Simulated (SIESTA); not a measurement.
# How far to go with shifted k-point meshes: ZnO (P3m1, 4 atoms in the cell)

```xyz
4
Lattice="1.6299 -2.8230 0.0000 1.6299 2.8230 0.0000 0.0000 0.0000 5.2256" Properties=species:S:1:pos:R:3 pbc="T T T"
Zn     1.6299    -0.9410     2.6628
Zn     1.6299     0.9410     0.0000
O      1.6299    -0.9410     4.6090
O      1.6299     0.9410     1.9962
```

Level of theory: SIESTA with GGA PBE, numerical atomic orbitals DZP, PseudoDojo PBE standard norm-conserving potentials (rewritten from UPF to PSML).

Base settings: XC.functional = GGA; XC.authors = PBE; potentials = PseudoDojo PBE standard; PAO.BasisSize = DZP; PAO.EnergyShift = 0.005 Ry; MeshCutoff = 350 Ry; kgrid.MonkhorstPack = 4 4 2; OccupationFunction = FD; ElectronicTemperature = 232.09 K; MaxSCFIterations = 150.

Only quantities that move along the ladder and can be compared are tabulated.

Core times come from one kind of shared machine, to one figure; runs under 30 s give none.

The starting cell has typed, rounded lattice constants, without a prior relaxation at this level. Its lattice was rescaled by up to half a per cent. One atom was moved a little off its site on purpose. Values carry the incompleteness of an atom-centred basis.

| kgrid.MonkhorstPack | free energy less the last step's (meV/atom) | pressure (GPa) | largest difference of a force vector from the last step's (eV/Å) | core time / last (rough) |
|---|---|---|---|---|
| 2 2 1 shifted by 0.5 0.5 0.5 | 12.18 | 4.44 | 0.232 | – |
| 2 2 2 shifted by 0.5 0.5 0.5 | -49.33 | 2.56 | 0.131 | – |
| 3 3 2 shifted by 0.5 0.5 0.5 | -7.86 | 2.81 | 0.020 | – |
| 4 4 2 shifted by 0.5 0.5 0.5 | -1.98 | 2.89 | 0.005 | – |
| 5 5 3 shifted by 0.5 0.5 0.5 | -0.53 | 2.90 | 0.001 | – |
| 6 6 3 shifted by 0.5 0.5 0.5 | -0.31 | 2.90 | 0.000 | – |
| 6 6 4 shifted by 0.5 0.5 0.5 | -0.14 | 2.90 | 0.000 | – |
| 7 7 4 shifted by 0.5 0.5 0.5 | -0.08 | 2.90 | 0.000 | – |
| 8 8 5 shifted by 0.5 0.5 0.5 | -0.03 | 2.90 | 0.000 | 0.07 |
| 9 9 5 shifted by 0.5 0.5 0.5 | -0.02 | 2.90 | 0.000 | 0.08 |
| 10 10 6 shifted by 0.5 0.5 0.5 | -0.01 | 2.90 | 0.000 | 0.10 |
| 11 11 6 shifted by 0.5 0.5 0.5 | -0.01 | 2.90 | 0.000 | 0.1 |
| 12 12 7 shifted by 0.5 0.5 0.5 | 0.00 | 2.90 | 0.000 | 0.1 |
| 14 14 8 shifted by 0.5 0.5 0.5 | 0.00 | 2.90 | 0.000 | 0.2 |
| 15 15 8 shifted by 0.5 0.5 0.5 | 0.00 | 2.90 | 0.000 | 0.2 |
| 18 18 10 shifted by 0.5 0.5 0.5 | 0.00 | 2.90 | 0.000 | 0.4 |
| 23 23 12 shifted by 0.5 0.5 0.5 | 0.00 | 2.90 | 0.000 | 0.8 |
| 25 25 14 shifted by 0.5 0.5 0.5 | 0.00 | 2.90 | 0.000 | 1 |

Coarsest kgrid.MonkhorstPack that holds the pressure within 1 GPa of the last step, with all finer ones: 2 2 2 shifted by 0.5 0.5 0.5; the step before is off by 1.5 GPa.

Coarsest kgrid.MonkhorstPack that holds the forces within 0.01 eV/Å of the last step, with all finer ones: 4 4 2 shifted by 0.5 0.5 0.5; the step before is off by 0.020 eV/Å.

Coarsest kgrid.MonkhorstPack that holds the free energy within 5 meV/atom of the last step, with all finer ones: 4 4 2 shifted by 0.5 0.5 0.5; the step before is off by 7.9 meV/atom.
